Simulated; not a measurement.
# the C face of 3C-SiC(111): modes of surface species, part 2 of 2

Aim: bond lengths and vibrational modes of species bound on the C face of 3C-SiC(111).

DFT PBE, scalar-relativistic, plane waves, PAW; PAW set soft_1.

So far. Step 5 (Letting the atoms settle: OH): The largest force component left on a free atom is 1.5 meV/Å. Step 6 (Force constants among chosen sites: OH): The highest mode of the block lies at 3556.4 cm⁻¹; the acoustic sum rule moved it by 0.0 cm⁻¹.

## Step 7: Letting the atoms settle: CH3 (continued)

Step by step:

```
step  energy less that of the first step (eV)  largest force component (eV/Å)
   1                                   0.0000                          1.8407
   2                                  -0.3161                          0.5565
   3                                  -0.4991                          0.9463
   4                                  -0.6572                          1.0507
   5                                  -0.3972                          3.5595
   6                                  -0.6848                          0.1326
   7                                  -0.6862                          0.0205
   8                                  -0.6862                          0.0012
   9                                  -0.6862                          0.0012
```

Relaxation step 5 was tried and not accepted.

Forces are held to the 3 operations that the run works with; a distortion that breaks them can't arise in this run.

The atoms that moved most (Å):

```
atom      dx      dy     dz  length
 H15  -0.490   0.179  0.116   0.534
 H14   0.400   0.334  0.116   0.534
 H13   0.089  -0.514  0.116   0.534
 C12   0.000   0.000  0.075   0.075
 C10   0.000   0.000  0.013   0.013
```

The largest force component left on a free atom is 1.2 meV/Å.

## Step 8: Modes of the chosen sites: CH3

Only 9 sites are displaced (4 C, 2 Si and 3 H), with their periodic images, and all others stay at rest.

input.yaml

```yaml
crystal:
  lattice:
    - [3.0968442942, 0.0, 0.0]
    - [-1.5484221471, 2.6819458304, 0.0]
    - [0.0, 0.0, 52.0476100479]
  atoms:
    - { symbol: Si, position: [0.0, 0.0, 0.1731058564] }
    - { symbol: C, position: [0.3333333333, 0.6666666667, 0.1852514049] }
    - { symbol: Si, position: [0.3333333333, 0.6666666667, 0.2216526698] }
    - { symbol: C, position: [0.6666666667, 0.3333333333, 0.2337916931] }
    - { symbol: Si, position: [0.6666666667, 0.3333333333, 0.2702301142] }
    - { symbol: C, position: [0.0, 0.0, 0.2823835535] }
    - { symbol: Si, position: [0.0, 0.0, 0.3188169081] }
    - { symbol: C, position: [0.3333333333, 0.6666666667, 0.3309615758] }
    - { symbol: Si, position: [0.3333333333, 0.6666666667, 0.3673422439] }
    - { symbol: C, position: [0.6666666667, 0.3333333333, 0.3798211584] }
    - { symbol: H, position: [0.0, 0.0, 0.1444150022] }
    - { symbol: C, position: [0.6666666667, 0.3333333333, 0.4098983416] }
    - { symbol: H, position: [-0.0154400216, 0.3263088763, 0.4180117306] }
    - { symbol: H, position: [0.6736911237, 0.6582511022, 0.4180117306] }
    - { symbol: H, position: [0.3417488978, 1.0154400216, 0.4180117306] }
  periodic: [true, true, false]
kpoints:
  mp_grid: { grid: [10, 10, 1] }
hamiltonian:
  xc: pbe
  pseudopotentials: { kind: paw, paw: { folder: soft_1 } }
scf:
  occupations: { method: gaussian, width: 0.03 }
output:
  eigenvalues: true
phonons:
  method: fd
  supercell: [1, 1, 1]
  displaced_sites: [5, 6, 7, 8, 9, 11, 12, 13, 14]
  rigid_motions: translations
```

Started as:

```console
dft run input.yaml --threads 8 --pin off --max-ram 20480MiB --backend cpu --events-out ev --progress --plain --runs-dir out
```

The job ended after 5.1 min (8 threads of Arm Neoverse N1, shared host; peak memory 1.5 GiB).

The other atoms of the cell are at rest; shares are of the kinetic energy, a minus sign marks an imaginary mode, and where like sites share a mode the one named is one choice of several. Modes of the displaced sites:

| mode | frequency (cm⁻¹) | share of C (%) | share of Si (%) | share of H (%) | site with the largest share | its share (%) |
| --- | --- | --- | --- | --- | --- | --- |
| 1 | 72.0 | 54 | 31 | 15 | C12 | 40 |
| 2 | 72.0 | 54 | 31 | 15 | C12 | 40 |
| 3 | 102.0 | 41 | 36 | 22 | Si9 | 29 |
| 4 | 102.0 | 41 | 36 | 22 | Si9 | 29 |
| 5 | 140.2 | 47 | 48 | 5 | Si9 | 36 |
| 6 | 205.4 | 29 | 70 | 0 | Si7 | 56 |
| 7 | 205.4 | 29 | 70 | 0 | Si7 | 56 |
| 8 | 406.1 | 40 | 56 | 3 | Si7 | 55 |
| 9 | 624.9 | 41 | 54 | 5 | Si9 | 45 |
| 10 | 656.0 | 100 | 0 | 0 | C6 | 99 |
| 11 | 656.0 | 100 | 0 | 0 | C6 | 99 |
| 12 | 701.2 | 52 | 32 | 16 | C10 | 46 |
| 13 | 701.2 | 52 | 32 | 16 | C10 | 46 |
| 14 | 737.0 | 1 | 0 | 99 | H13 | 33 |
| 15 | 761.4 | 71 | 28 | 1 | C8 | 69 |
| 16 | 761.4 | 71 | 28 | 1 | C8 | 69 |
| 17 | 834.3 | 89 | 11 | 0 | C6 | 69 |
| 18 | 915.4 | 75 | 25 | 0 | C8 | 55 |
| 19 | 998.4 | 39 | 2 | 59 | H13 | 29 |
| 20 | 998.4 | 39 | 2 | 59 | H14 | 33 |
| 21 | 1003.5 | 91 | 6 | 3 | C10 | 68 |
| 22 | 1413.3 | 13 | 0 | 87 | H14 | 29 |
| 23 | 1491.5 | 4 | 0 | 96 | H13 | 49 |
| 24 | 1491.5 | 4 | 0 | 96 | H15 | 45 |
| 25 | 3122.8 | 3 | 0 | 97 | H13 | 32 |
| 26 | 3202.2 | 9 | 0 | 91 | H14 | 51 |
| 27 | 3202.2 | 9 | 0 | 91 | H13 | 60 |

The same force constants with another mass on the added atoms, against the natural mean mass; listed are the real modes with at least half of their motion on these atoms, followed through small steps of mass, less those that pass through avoided crossings, where the squared overlap of new and old mass-weighted patterns is under 0.8. Modes after a change of mass:

| substitution | mode | frequency (cm⁻¹) | after (cm⁻¹) | ratio |
| --- | --- | --- | --- | --- |
| D for H | 19 | 998.4 | 859.6 | 1.161 |
| D for H | 20 | 998.4 | 859.6 | 1.161 |
| D for H | 23 | 1491.5 | 1078.5 | 1.383 |
| D for H | 24 | 1491.5 | 1078.5 | 1.383 |
| D for H | 25 | 3122.8 | 2244.8 | 1.391 |
| D for H | 26 | 3202.2 | 2367.9 | 1.352 |
| D for H | 27 | 3202.2 | 2367.9 | 1.352 |

The highest mode of the block lies at 3202.2 cm⁻¹; the acoustic sum rule moved it by 0.0 cm⁻¹.

## Step 9: All members side by side

The members are set side by side, also those not shown above.

The anchoring bond is the shortest distance from the first added atom to the slab, and like atoms elsewhere in the cell can differ; degenerate modes stand as often as they occur. The species side by side:

| species | coverage (monolayer) | anchoring bond | its length (Å) | highest level (cm⁻¹) | second (cm⁻¹) | third (cm⁻¹) |
| --- | --- | --- | --- | --- | --- | --- |
| H | 1 | H-C | 1.106 | 2949 | 930.8 | 893.8 |
| F | 1 | F-C | 1.423 | 1002 | 904.5 | 829.8 |
| OH | 1 | O-C | 1.472 | 3556 | 1346 | 961.1 |
| CH3 | 1 | C-C | 1.565 | 3202 | 3202 | 3123 |

## Step 10: What came out

| Property | Result |
| --- | --- |
| highest mode of the block of 7 sites, H | 2948.9 cm⁻¹ |
| highest mode of the block of 6 sites, F | 1002.0 cm⁻¹ |
| highest mode of the block of 7 sites, OH | 3556.4 cm⁻¹ |
| highest mode of the block of 9 sites, CH3 | 3202.2 cm⁻¹ |

What this shows: With H the highest mode of the block lies at 2949 cm⁻¹, 93 % on H. With F the highest mode of the block lies at 1002 cm⁻¹, 67 % on C and 33 % on F. With OH the highest mode of the block lies at 3556 cm⁻¹, 94 % on H. With CH3 the highest mode of the block lies at 3202 cm⁻¹, 91 % on H. With all atoms beyond the displaced ones at rest, modes that spread into the slab are only rough; stretches of light atoms, well above the modes of the substrate atoms, are the least affected. Periodic images of the cell move in phase at the zone centre, so coupling to the images is part of these frequencies. Modes of hydrogen are strongly anharmonic, so measured lines can lie well away from these harmonic values. These are harmonic frequencies at zero temperature: anharmonic shifts, linewidths and thermal expansion are left out.

[Logs are printed without paths, hosts, clocks, repeated set-up lines and the standing remarks that a program may print on its own settings, such as how far it seeks lower states.]

[Hosts, paths, dates, database ids (printed as entryN), source tags and the programs' standing remarks are cut or masked in the printed files.]
